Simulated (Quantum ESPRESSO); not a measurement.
**Worked example: self-consistent single point of TiO (P1, 2 atoms in the cell) in Quantum ESPRESSO**

Method of the run: PBEsol, SSSP 1.1.2 efficiency (PBE) pseudopotentials (plane waves; Quantum ESPRESSO).

The input file:

```fortran
&CONTROL
 calculation = 'scf',
 prefix = 'tio',
 outdir = './tmp/',
 pseudo_dir = './',
 tprnfor = .true.,
 tstress = .true.,
/
&SYSTEM
 ibrav = 0,
 nat = 2,
 ntyp = 2,
 ecutwfc = 55,
 ecutrho = 440,
 occupations = 'smearing',
 smearing = 'fd',
 degauss = 0.0073499,
 input_dft = 'pbesol',
/
&ELECTRONS
 conv_thr = 1.0e-11,
 mixing_beta = 0.5,
/
ATOMIC_SPECIES
Ti    47.8670  ti_pbe_v1.4.uspp.F.UPF
O     15.9990  O.pbe-n-kjpaw_psl.0.1.UPF
ATOMIC_POSITIONS {crystal}
Ti    0.674490000    0.341846000   -0.007463000
O    -0.007823000   -0.008513000    0.507463000
K_POINTS {automatic}
11 11 10  0 0 0
CELL_PARAMETERS {angstrom}
   2.810160000     0.000000000     0.000000000
  -1.405080000     2.433670000     0.000000000
   0.000000000     0.000000000     2.823850000
```

The program printed (abridged):

```
     file O.pbe-n-kjpaw_psl.0.1.UPF: wavefunction(s)  2P renormalized
     G-vector sticks info
     --------------------
     sticks:   dense  smooth     PW     G-vecs:    dense   smooth      PW
     Sum         847     433    139                20321     7237    1269

     bravais-lattice index     =            0
     lattice parameter (alat)  =       5.3104  a.u.
     unit-cell volume          =     130.3260 (a.u.)^3
     number of atoms/cell      =            2
     number of atomic types    =            2
     number of electrons       =        18.00
     number of Kohn-Sham states=           13
     kinetic-energy cutoff     =      55.0000  Ry
     charge density cutoff     =     440.0000  Ry
     scf convergence threshold =      1.0E-11
     mixing beta               =       0.5000
     number of iterations used =            8  plain     mixing
     Exchange-correlation= PBESOL
                           (   1   4  10   8   0   0   0)

     crystal axes: (cart. coord. in units of alat)
               a(1) = (   1.000000   0.000000   0.000000 )
               a(2) = (  -0.500000   0.866025   0.000000 )
               a(3) = (   0.000000   0.000000   1.004872 )

     reciprocal axes: (cart. coord. in units 2 pi/alat)
               b(1) = (  1.000000  0.577350 -0.000000 )
               b(2) = (  0.000000  1.154701  0.000000 )
               b(3) = (  0.000000 -0.000000  0.995152 )

     ./ti_pbe_v1.4.uspp.F.UPF
     Pseudo is Ultrasoft + core correction, Zval = 12.0
     Using radial grid of  851 points,  6 beta functions with:
     Q(r) pseudized with  6 coefficients,  rinner =    1.000   1.000   1.000
                                                       1.000   1.000

     ./O.pbe-n-kjpaw_psl.0.1.UPF
     Pseudo is Projector augmented-wave + core cor, Zval =  6.0
     Shape of augmentation charge: BESSEL
     Using radial grid of 1095 points,  4 beta functions with:
     Q(r) pseudized with 0 coefficients

     atomic species   valence    mass     pseudopotential
     Ti               12.00    47.86700     Ti( 1.00)
     O                 6.00    15.99900     O ( 1.00)

     No symmetry found

   Cartesian axes

     site n.     atom                  positions (alat units)
         1        Ti     tau(   1) = (   0.5035670   0.2960473  -0.0074994  )
         2        O      tau(   2) = (  -0.0035665  -0.0073725   0.5099352  )

     number of k points=   606  Fermi-Dirac smearing, width (Ry)=  0.0073

     Number of k-points >= 100: set verbosity='high' to print them.

     Dense  grid:    20321 G-vectors     FFT dimensions: (  36,  36,  36)

     Smooth grid:     7237 G-vectors     FFT dimensions: (  25,  25,  25)

     Initial potential from superposition of free atoms

     starting charge      17.0000, renormalised to      18.0000

     negative rho (up, down):  1.450E-03 0.000E+00

     Self-consistent Calculation

     iteration #  1     ecut=    55.00 Ry     beta= 0.50
     Davidson diagonalization with overlap
     ethr =  1.00E-02,  avg # of iterations =  2.3

     Threshold (ethr) on eigenvalues was too large:
     Diagonalizing with lowered threshold

     Davidson diagonalization with overlap
     ethr =  8.80E-04,  avg # of iterations =  1.4

     negative rho (up, down):  1.385E-03 0.000E+00

     total energy              =    -160.44127985 Ry
     estimated scf accuracy    <       0.17835045 Ry

     iteration #  2     ecut=    55.00 Ry     beta= 0.50
     Davidson diagonalization with overlap
     ethr =  9.91E-04,  avg # of iterations =  2.8

     negative rho (up, down):  1.046E-03 0.000E+00

     total energy              =    -160.47026610 Ry
     estimated scf accuracy    <       0.02445499 Ry

     iteration #  3     ecut=    55.00 Ry     beta= 0.50
     Davidson diagonalization with overlap
     ethr =  1.36E-04,  avg # of iterations =  2.0

     negative rho (up, down):  9.456E-04 0.000E+00

     total energy              =    -160.47672797 Ry
     estimated scf accuracy    <       0.00995141 Ry

   [... 7 blocks of this kind left out ...]

     iteration # 11     ecut=    55.00 Ry     beta= 0.50
     Davidson diagonalization with overlap
     ethr =  1.02E-12,  avg # of iterations =  2.0

     negative rho (up, down):  7.603E-04 0.000E+00

     total energy              =    -160.47828550 Ry
     estimated scf accuracy    <          1.2E-11 Ry

     iteration # 12     ecut=    55.00 Ry     beta= 0.50
     Davidson diagonalization with overlap
     ethr =  1.00E-13,  avg # of iterations =  2.0

     negative rho (up, down):  7.603E-04 0.000E+00

     End of self-consistent calculation

     Number of k-points >= 100: set verbosity='high' to print the bands.

     the Fermi energy is    16.9842 ev

!    total energy              =    -160.47828550 Ry
     estimated scf accuracy    <          2.5E-13 Ry
     smearing contrib. (-TS)   =      -0.00028165 Ry
     internal energy E=F+TS    =    -160.47800385 Ry

     The total energy is F=E-TS. E is the sum of the following terms:
     one-electron contribution =     -30.26111347 Ry
     hartree contribution      =      26.03891045 Ry
     xc contribution           =     -25.36789808 Ry
     ewald contribution        =    -121.76309589 Ry
     one-center paw contrib.   =      -9.12480686 Ry

     convergence has been achieved in  12 iterations

     negative rho (up, down):  7.603E-04 0.000E+00

     Forces acting on atoms (cartesian axes, Ry/au):

     atom    1 type  1   force =    -0.00639935   -0.01426264    0.01782189
     atom    2 type  2   force =     0.00639935    0.01426264   -0.01782189

     Total force =     0.033526     Total SCF correction =     0.000000

     negative rho (up, down):  7.603E-04 0.000E+00
          total   stress  (Ry/bohr**3)                   (kbar)     P=      -57.54
  -0.00036605   0.00000289  -0.00001727          -53.85        0.43       -2.54
   0.00000289  -0.00034723  -0.00004050            0.43      -51.08       -5.96
  -0.00001727  -0.00004050  -0.00046027           -2.54       -5.96      -67.71

   JOB DONE.
```

The run converged in 12 iterations.

The starting cell comes from a database of computed structures (which also holds hypothetical and non-ambient phases and stackings), without a prior relaxation at this level. Its atoms were displaced at random from the sites of space group no. 187. Spin polarisation is off, so a magnetic state, if there is one, cannot be reached. With a pressure of about -6 GPa the cell is away from its equilibrium volume at this level.

Cost on one core of a shared machine: roughly 60 s.
